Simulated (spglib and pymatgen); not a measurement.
Total pair distribution g(r) of the ideal crystal, all pairs weighted alike, broadened by a Gaussian of σ = 0.08 Å:

| r (Å) | g(r) |
|---|---|
| 1.6 | 0.00 |
| 1.7 | 0.01 |
| 1.8 | 0.26 |
| 1.9 | 1.45 |
| 2.0 | 1.91 |
| 2.1 | 1.61 |
| 2.2 | 1.70 |
| 2.3 | 1.29 |
| 2.4 | 0.93 |
| 2.5 | 0.62 |
| 2.6 | 0.51 |
| 2.7 | 0.74 |
| 2.8 | 1.36 |
| 2.9 | 1.14 |
| 3.0 | 0.72 |
| 3.1 | 0.89 |
| 3.2 | 1.50 |
| 3.3 | 1.46 |
| 3.4 | 1.05 |
| 3.5 | 1.06 |
| 3.6 | 0.58 |
| 3.7 | 0.35 |
| 3.8 | 0.85 |
| 3.9 | 1.64 |
| 4.0 | 1.56 |
| 4.1 | 0.79 |
| 4.2 | 0.50 |
| 4.3 | 0.90 |
| 4.4 | 0.94 |
| 4.5 | 0.66 |
| 4.6 | 0.80 |
| 4.7 | 1.06 |
| 4.8 | 1.04 |
| 4.9 | 0.98 |
| 5.0 | 1.23 |
| 5.1 | 1.30 |
| 5.2 | 1.09 |
| 5.3 | 1.33 |
| 5.4 | 1.24 |
| 5.5 | 1.07 |
| 5.6 | 0.90 |
| 5.7 | 0.83 |
| 5.8 | 0.99 |
| 5.9 | 1.11 |
| 6.0 | 1.15 |

**Question.** Which structure gives this pair distribution?
A) Cs2NaMnF6, R-3m, hexagonal axes (No. 166), a = b = 6.3753 Å, c = 31.2525 Å, α = β = 90.00°, γ = 120.00°
B) NaMnFeF6, P321 (No. 150), a = b = 9.1880 Å, c = 5.1030 Å, α = β = 90.00°, γ = 120.00°
C) Cs2NaFeF6, R-3m, hexagonal axes (No. 166), a = b = 6.3715 Å, c = 31.0507 Å, α = β = 90.00°, γ = 120.00°
D) Na2MgFeF7, Imma (No. 74), a = 7.2797 Å, b = 10.4411 Å, c = 7.5263 Å, α = β = γ = 90.00°

**Answer.** B, NaMnFeF6, P321 (No. 150), a = b = 9.1880 Å, c = 5.1030 Å, α = β = 90.00°, γ = 120.00°

Other candidates: Na2MgFeF7, DFT-relaxed, Materials Project mp-1210436; Cs2NaFeF6, DFT-relaxed, Materials Project mp-504611; Cs2NaMnF6, DFT-relaxed, Materials Project mp-554858.

Coordinates from mp-1209999 of the Materials Project (computed, not measured). Analysis: spglib and pymatgen, 0.01 Å.
